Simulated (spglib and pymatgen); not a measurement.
## Tc3Pt: a form to analyse

```
CELL_PARAMETERS angstrom
      5.51388     0.00000     0.00000
     -2.75694     4.77516     0.00000
      0.00000     0.00000     4.37228
ATOMIC_POSITIONS crystal
  Tc 0.15750 0.31500 0.25000
  Tc 0.84250 0.68500 0.75000
  Tc 0.84250 0.15750 0.75000
  Tc 0.15750 0.84250 0.25000
  Tc 0.68500 0.84250 0.25000
  Tc 0.31500 0.15750 0.75000
  Pt 0.33333 0.66667 0.75000
  Pt 0.66667 0.33333 0.25000
```

Q: Give it as an XYZ file.

A: 
```xyz
8
Lattice="5.5139 0.0000 0.0000 -2.7569 4.7752 0.0000 0.0000 0.0000 4.3723" Properties=species:S:1:pos:R:3 pbc="T T T"
Tc     0.0000     1.5042     1.0931
Tc     2.7569     3.2710     3.2792
Tc     4.2112     0.7521     3.2792
Tc    -1.4543     4.0231     1.0931
Tc     1.4543     4.0231     1.0931
Tc     1.3026     0.7521     3.2792
Pt     0.0000     3.1834     3.2792
Pt     2.7569     1.5917     1.0931
```

The structure is the DFT-relaxed one (GGA, GGA+U or r2SCAN) of Materials Project entry mp-867281. Worked out with spglib and pymatgen to 0.01 Å.
